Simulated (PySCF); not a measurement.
Si(F)2(Br)(Me) (CH3BrF2Si), SMILES C[Si](F)(F)Br. Coordinates come from a PBE-D3(BJ)/def2-SVP optimisation.

Computed equilibrium geometry at PBE-D3(BJ)/def2-SVP (PySCF confirms it by a frequency run) as bond lengths and angles, and its point group:
point group Cs.
Atoms: C1 Si2 F3 F4 Br5 H6 H7 H8. Bond lengths (Å): C1–Si2 1.851, C1–H6 1.108, C1–H7 1.108, C1–H8 1.109, Si2–F3 1.626, Si2–F4 1.626, Si2–Br5 2.216. Bond angles (°): Si2–C1–H6 110.3, Si2–C1–H7 110.3, Si2–C1–H8 110.2, H6–C1–H7 108.5, H6–C1–H8 108.7, H7–C1–H8 108.7, C1–Si2–F3 110.9, C1–Si2–F4 110.9, C1–Si2–Br5 112.3, F3–Si2–F4 106.3, F3–Si2–Br5 108.1, F4–Si2–Br5 108.1.
